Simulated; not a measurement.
Input and output of a self-consistent single point for TiOF2 (P4_2/mmc, 8 atoms in the cell) (unnamed code).

Level of theory: PBE0, default PAW files made with PBE (plane waves; the unnamed code).

```
TiOF2
1.0
    3.74611     0.00000     0.00000
    0.00000     3.74611     0.00000
    0.00000     0.00000     7.77198
Ti O F
2 2 4
Direct
  0.00000   0.00000   0.00000
  0.00000   0.00000   0.50000
  0.50000   0.00000   0.00000
  0.00000   0.50000   0.50000
  0.50000   0.00000   0.50000
  0.00000   0.50000   0.00000
  0.00000   0.00000   0.25000
  0.00000   0.00000   0.75000
```

Reference input (self-consistent single point, DFT, PBE0, plane waves, default PAW files made with PBE): basis.ecutwfc = 420 eV; kpoints.mp_grid.grid = 4 4 2; hamiltonian.xc = pbe0; hamiltonian.pseudopotentials = {kind: paw} (the program's default PAW files); scf.occupations.method = fixed. This run's input differs from it in these lines:

Input for the unnamed code:
```diff
@@ -16,3 +16,3 @@
 basis:
-  ecutwfc: 420.0
+  ecutwfc: 485.0
 kpoints:
```

The program printed (abridged):

```
   [... inner SCF lines left out ...]
SCF 1 stopped early in 5 iterations: F = -9376.871228 eV  dr2 = 6.21e-6
Functional: x = 0.75 pbe(κ = 0.804, μ = 0.2195149727645171) + 0.25 exact, c = pbe(β = 0.06672455060314922)
Exchange kernel: α = 0.2500, full range, Wigner–Seitz truncation, v(0) = 7884.4974 eV·Å³, q-mesh 4×4×2, nearest image of the exchange supercell L = 14.98 Å, …
SCF 2 stopped early in 7 iterations: F = -9376.041468 eV  dr2 = 1.82e-5
hybrid outer 1: dexx = +7.154e-2 eV, tail = 1.72e-4 eV
   [... lines left out ...]
hybrid outer 2: dexx = +4.783e-6 eV, tail = 9.02e-8 eV, Δε = 3.77e-3 eV (about 9.33e-5 eV left of the loop's levels)
Exchange kernel: α = 0.2500, full range, Wigner–Seitz truncation, v(0) = 7884.4974 eV·Å³, q-mesh 4×4×2, nearest image of the exchange supercell L = 14.98 Å, …
SCF 4 converged in 2 iterations: F = -9376.040387 eV  dr2 = 1.38e-9
hybrid outer 3: dexx = +5.617e-9 eV, tail = 3.19e-9 eV, Δε = 1.26e-4 eV (about 2.87e-5 eV left of the loop's levels), ΔF = 2.60e-18 eV/Å (tail 9.60e-19)
hybrid SCF converged: 3 outer / 16 inner (+5 warm-up), last move |dexx| = 5.62e-9 eV, tail = 3.19e-9 eV
Stability not checked (fock_operator)
Free energy (F): -9376.040387 eV
Frozen-core exchange: fock
Internal energy: -9376.040387 eV  (E = F + TS)
E sigma→0 (E₀):  -9376.040387 eV
Fermi energy:    1.967253 eV
--- Forces (eV/Å), atoms counted from 1 ---
  atom   1  Ti     0.00000000     0.00000000     0.00000000
   [... zero for the other atoms too ...]
--- Stress (GPa, compression-positive) ---
        0.499848       0.000000       0.000000
        0.000000       0.499848       0.000000
        0.000000       0.000000       1.143662
  P = ⅓ Tr σ = 0.7145 GPa (7.145 kbar)
  The stress holds the Pulay correction. Without it, at fixed plane waves, as pw.x and ABINIT print it: P = 0.6515 GPa
```

The run converged, with 21 iterations in all over 4 SCF loops. Against the reference run the free energy falls by 2.0 meV/atom, the pressure hardly changes (0.72 to 0.71 GPa) and the gap on the mesh stays at 4.263 eV.

The starting cell comes from a database of computed structures (which also holds hypothetical and non-ambient phases and stackings), without a prior relaxation at this level. Its lattice was rescaled by a random factor within 2.5 % of one. The unnamed code's pressure includes its estimate of the finite-basis (Pulay) stress.

Cost on one core of a shared machine: roughly 60 s.
